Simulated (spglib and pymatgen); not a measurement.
Film: PbIBr, Pnma (No. 62), a = 8.9572 Å, b = 4.5184 Å, c = 10.8795 Å, α = β = γ = 90.00°.

Substrate: MgO, Fm-3m (No. 225), a = b = c = 4.1940 Å, α = β = γ = 90.00°; face (001).

### Question
Find a small coincidence cell for low-index faces of PbIBr on MgO (001), and its misfit.

### Answer
Several could match; the one computed here: lattice matching after Zur and McGill, cells up to 250 Å², about 3 % in length and 1 % in angle, strain as put on the film; geometry alone, chemistry at the interface ignored.

| film face | film meshes | substrate meshes | area (Å²) | side 1 (Å) | side 2 (Å) | angle (°) | strain 1 (%) | strain 2 (%) |
|---|---|---|---|---|---|---|---|---|
| (100) | 5 | 28 | 246.3 | 11.86 | 20.97 | 81.9 | +0.7 | -0.6 |
| (010) | none | – | – | – | – | – | – | – |
| (001) | 2 | 9 | 79.2 | 8.90 | 8.90 | 90.0 | -0.7 | -1.5 |
| (110) | none | – | – | – | – | – | – | – |

MgO: Structure: Materials Project mp-1265, relaxed with DFT.

Coordinates from mp-571465 of the Materials Project (computed, not measured). By spglib and pymatgen, symprec 0.01 Å.
